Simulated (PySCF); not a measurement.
Gas-phase reaction: 2 ZrCl₂(OH)₂ = ZrCl₄.H₂O + ZrO₂ + H₂O

Computed with PySCF and rigid-rotor harmonic-oscillator thermochemistry at 1 bar. S°(298 K) at PBE0/def2-TZVP differs from the NASA 1993 table for ZrO₂ (-6 J/mol/K); whether the harmonic model or the table's entry is off was not settled. † marks an energy on the PBE0/def2-TZVP geometry and frequencies; other levels use their own. All species are closed-shell singlets. Zr: scalar-relativistic def2 core potential, no spin-orbit coupling. Adducts (ZrCl₄.H₂O) have no counterpoise correction, and HF, PBE, BLYP, B3LYP and PBE0 lack dispersion. ZrCl₂(OH)₂, ZrCl₄.H₂O: computed as isolated molecules; such fragments, hydroxides, amides, oligomers or adducts are transient or little studied in the gas. The harmonic model lacks anharmonicity and excited electronic states, which grow with temperature; levels with a mode under 35 cm⁻¹ are left out. Soft modes under 120 cm⁻¹ make the harmonic entropy rough for ZrCl₂(OH)₂, ZrCl₄.H₂O.

```csv
level,"ΔE electronic, kJ","ΔH°(298 K), kJ","ΔS°(298 K), J/K","ΔG°(600 K), kJ"
BLYP/def2-TZVP†,548,553,115,487
M06-2X/def2-TZVP†,603,607,115,541
PBE/def2-SVP,575,577,124,505
PBE/def2-TZVP†,539,544,115,477
PBE0/def2-QZVP†,580,584,115,518
PBE0/def2-TZVP,583,587,115,521
r2SCAN/def2-TZVP†,577,582,115,515
LDA/def2-TZVP†,584,589,115,522
ωB97M-V/def2-TZVP†,607,612,115,545
```
ΔH° is lowest at PBE/def2-TZVP† and highest at ωB97M-V/def2-TZVP†. No reference value is set beside these.
